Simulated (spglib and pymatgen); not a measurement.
Space group Amm2 (No. 38); a = 3.591 Å, b = 4.477 Å, c = 5.977 Å, α = 90.00°, β = 90.00°, γ = 90.00°

```csv
atom,site,symmetry,x,y,z
Tb,2a,mm2,0.0000,0.0000,0.0039
Co,2b,mm2,0.5000,0.5000,0.1193
C,4e,m..,0.5000,0.1538,0.3109
```

In the conventional cell, repeated periodically, the C atom at (0.5000, 0.1538, 0.3109) of the first cell is removed; no atom relaxes.

### Question
What space group results, and how do the sites split?

### Answer
Monoclinic, point group m (order 2, from 4), Pearson symbol mP7. (No energy is implied.) Sites in one of the equivalent settings:

Space group Pm (No. 6); a = 4.4766 Å, b = 3.5906 Å, c = 5.9772 Å, α = 90.00°, β = 90.00°, γ = 90.00°

```json
[
 {"atom": "Tb", "site": "1a", "symmetry": "m", "x": "0.5000", "y": "0.0000", "z": "0.5039"},
 {"atom": "Co", "site": "1b", "symmetry": "m", "x": "0.5000", "y": "0.5000", "z": "0.1193"},
 {"atom": "C", "site": "1b", "symmetry": "m", "x": "0.3462", "y": "0.5000", "z": "0.8109"},
 {"atom": "C", "site": "1b", "symmetry": "m", "x": "0.6538", "y": "0.5000", "z": "0.8109"},
 {"atom": "Tb", "site": "1a", "symmetry": "m", "x": "0.0000", "y": "0.0000", "z": "0.0039"},
 {"atom": "Co", "site": "1b", "symmetry": "m", "x": "0.0000", "y": "0.5000", "z": "0.6193"},
 {"atom": "C", "site": "1b", "symmetry": "m", "x": "0.8462", "y": "0.5000", "z": "0.3109"}
]
```

Coordinates from mp-5106 of the Materials Project (computed, not measured). Analysis: spglib and pymatgen, 0.01 Å.
